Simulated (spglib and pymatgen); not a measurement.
# DyAlPt: a form to analyse

An unreduced description of a crystal follows.

```yaml
crystal:
  lattice:
    - [0.00000, 4.39509, 7.71028]
    - [6.89972, 0.00000, 7.71028]
    - [6.89972, 0.00000, 0.00000]
  atoms:
    - { symbol: Al, position: [0.02396, 0.54637, 0.97395] }
    - { symbol: Al, position: [0.52396, 0.17503, 0.63183] }
    - { symbol: Al, position: [0.02396, 0.17503, 0.84529] }
    - { symbol: Al, position: [0.52396, 0.54637, 0.76049] }
    - { symbol: Dy, position: [0.52396, 0.92942, 0.26266] }
    - { symbol: Dy, position: [0.02396, 0.92942, 0.70568] }
    - { symbol: Dy, position: [0.52396, 0.79198, 0.90010] }
    - { symbol: Dy, position: [0.02396, 0.79198, 0.34312] }
    - { symbol: Pt, position: [0.52396, 0.22715, 0.20928] }
    - { symbol: Pt, position: [0.02396, 0.22715, 0.16360] }
    - { symbol: Pt, position: [0.52396, 0.49425, 0.44218] }
    - { symbol: Pt, position: [0.02396, 0.49425, 0.39650] }
```

Q: Determine the space group and list the independent atoms.

A: Orthorhombic, point group mmm, Pearson symbol oP12; the primitive cell holds 12 atoms. Sites, in one of the equivalent choices of origin:

Space group Pnma (No. 62); a = 6.8997 Å, b = 4.3951 Å, c = 7.7103 Å, α = β = γ = 90.00°

| atom | site | symmetry | x | y | z |
|---|---|---|---|---|---|
| Dy | 4c | .m. | 0.4715 | 0.2500 | 0.3187 |
| Al | 4c | .m. | 0.1433 | 0.7500 | 0.4357 |
| Pt | 4c | .m. | 0.2272 | 0.2500 | 0.6165 |

Structure: Materials Project mp-1103319, relaxed with DFT. (spglib and pymatgen; tolerance 0.01 Å.)
